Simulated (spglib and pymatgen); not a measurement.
Simulated powder pattern, Co Kα, λ = 1.79026 Å (kinematic, ideal powder, no thermal factors, no anomalous dispersion; the 14 strongest lines at most, above 1 %, up to 2θ = 90°):

```json
[
 {"2θ (°)": "15.34", "I/Imax (%)": "61"},
 {"2θ (°)": "18.94", "I/Imax (%)": "47"},
 {"2θ (°)": "22.09", "I/Imax (%)": "35"},
 {"2θ (°)": "24.27", "I/Imax (%)": "33"},
 {"2θ (°)": "31.12", "I/Imax (%)": "65"},
 {"2θ (°)": "33.05", "I/Imax (%)": "100"},
 {"2θ (°)": "35.09", "I/Imax (%)": "42"},
 {"2θ (°)": "40.50", "I/Imax (%)": "50"},
 {"2θ (°)": "42.16", "I/Imax (%)": "25"},
 {"2θ (°)": "43.12", "I/Imax (%)": "53"},
 {"2θ (°)": "47.21", "I/Imax (%)": "19"},
 {"2θ (°)": "58.35", "I/Imax (%)": "21"},
 {"2θ (°)": "59.15", "I/Imax (%)": "20"},
 {"2θ (°)": "70.99", "I/Imax (%)": "20"}
]
```

Problem. Which structure gives this pattern?
A) Na2Zn(SiO3)2, Fdd2 (No. 43), a = 7.0753 Å, b = 21.2936 Å, c = 7.3979 Å, α = β = γ = 90.00°
B) ZnH2SO5, C2/c (No. 15), a = 6.9024 Å, b = 7.7771 Å, c = 7.6221 Å, α = γ = 90.00°, β = 115.34°
C) Zn2SiH2O5, Imm2 (No. 44), a = 8.5161 Å, b = 10.8812 Å, c = 5.1726 Å, α = β = γ = 90.00°
D) Mg3Si4H2O12, P-1 (No. 2), a = 5.3283 Å, b = 5.3413 Å, c = 9.6234 Å, α = 79.82°, β = 84.10°, γ = 60.14°

Solution. C, Zn2SiH2O5, Imm2 (No. 44), a = 8.5161 Å, b = 10.8812 Å, c = 5.1726 Å, α = β = γ = 90.00°

Other candidates: ZnH2SO5, DFT-relaxed, Materials Project mp-643066; Mg3Si4H2O12, DFT-relaxed, Materials Project mp-696497; Na2Zn(SiO3)2, DFT-relaxed, Materials Project mp-6675.

Coordinates from mp-643814 of the Materials Project (computed, not measured). Analysis: spglib and pymatgen, 0.01 Å.
